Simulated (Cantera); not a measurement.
What does this Cantera script print?

```python
import numpy as np
import cantera as ct

gas_names = """
    O3 F2 O2 Na
""".split()
cond_names = """
    NaF(s) NaF(L) Na2O(c) Na2O(a) Na2O(L)
""".split()


# ... load() reads the species with a 1 bar reference pressure and builds the phases ...
species = {s.name: s for s in load("nasa_gas.yaml", gas_names) + load("nasa_condensed.yaml", cond_names)}
# Each term lists the table entries of one substance; the one whose range holds T is used.
reactions = {
    'O3(g) + 6 NaF = 3 F2(g) + 3 Na2O':
        [(-1, ['O3']), (-6, ['NaF(s)', 'NaF(L)']), (3, ['F2']), (3, ['Na2O(c)', 'Na2O(a)', 'Na2O(L)'])],
    'O2(g) + 4 Na(g) = 2 Na2O':
        [(-1, ['O2']), (-4, ['Na']), (2, ['Na2O(c)', 'Na2O(a)', 'Na2O(L)'])],
    '3 Na2O = O3(g) + 6 Na(g)':
        [(-3, ['Na2O(c)', 'Na2O(a)', 'Na2O(L)']), (1, ['O3']), (6, ['Na'])],
}


def pick(names, T):
    return next(species[n] for n in names if species[n].thermo.min_temp <= T <= species[n].thermo.max_temp)


results = []
for label, terms in reactions.items():
    print(label)
    print("     T/K   dH/kJ  dS/(J/K)   dG/kJ   log10 K")
    for T in [773, 923, 1073, 1223, 1373, 1523]:
        used = [(nu, pick(names, T)) for nu, names in terms]
        dH = sum(nu * s.thermo.h(T) for nu, s in used) / 1e6
        dS = sum(nu * s.thermo.s(T) for nu, s in used) / 1e3
        dG = dH - T * dS / 1e3
        logK = -dG * 1e6 / (ct.gas_constant * T * np.log(10))
        results.append((label, T, dH, dS, dG, logK, [s.name for _, s in used]))
        print(f"{T:8g} {dH:8.1f} {dS:8.1f} {dG:8.1f} {logK:8.2f}")
```

Output:

```
O3(g) + 6 NaF = 3 F2(g) + 3 Na2O
     T/K   dH/kJ  dS/(J/K)   dG/kJ   log10 K
     773   2052.5    277.5   1838.0  -124.20
     923   2051.4    276.2   1796.5  -101.67
    1073   2048.9    273.7   1755.2   -85.44
    1223   2044.8    270.1   1714.4   -73.22
    1373   1876.7    139.4   1685.3   -64.11
    1523   2013.0    236.6   1652.8   -56.68
O2(g) + 4 Na(g) = 2 Na2O
     T/K   dH/kJ  dS/(J/K)   dG/kJ   log10 K
     773  -1241.7   -625.9   -757.9    51.21
     923  -1231.6   -614.0   -664.9    37.63
    1073  -1220.9   -603.2   -573.7    27.93
    1223  -1209.4   -593.1   -483.9    20.67
    1373  -1170.5   -561.7   -399.3    15.19
    1523  -1061.9   -484.7   -323.8    11.10
3 Na2O = O3(g) + 6 Na(g)
     T/K   dH/kJ  dS/(J/K)   dG/kJ   log10 K
     773   2004.7    870.2   1332.1   -90.01
     923   1990.1    852.9   1202.8   -68.07
    1073   1974.4    837.2   1076.1   -52.38
    1223   1957.6    822.5    951.6   -40.64
    1373   1899.7    775.6    834.7   -31.76
    1523   1737.4    660.5    731.4   -25.08
```

Cantera with NASA thermochemical tables; ideal gases at 1 bar, condensed phases pure. Condensed species are held in their standard states even where they would react or evaporate.
